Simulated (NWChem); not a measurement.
```csv
,SMILES,formula,geometry optimised at
A,CO[Si]O,"CH4O2Si, singlet",PBE0/def2-SVP
B,O=C1OC([SiH3])O1,C2H4O3Si,PBE0/def2-SVP
C,[NH2][Ga]([F])[F],GaNH2F2,PBE0/def2-SVP
D,CCB(Cl)Cl,C2H5BCl2,PBE0/def2-SVP
```

Task: Rank by dipole moment, lowest first, as NWChem gives it at PBE/6-31G*. Flexible species stand in one conformer each, which need not be the lowest.

Result: D (1.61 D), A (2.22 D), C (3.24 D), B (3.68 D)
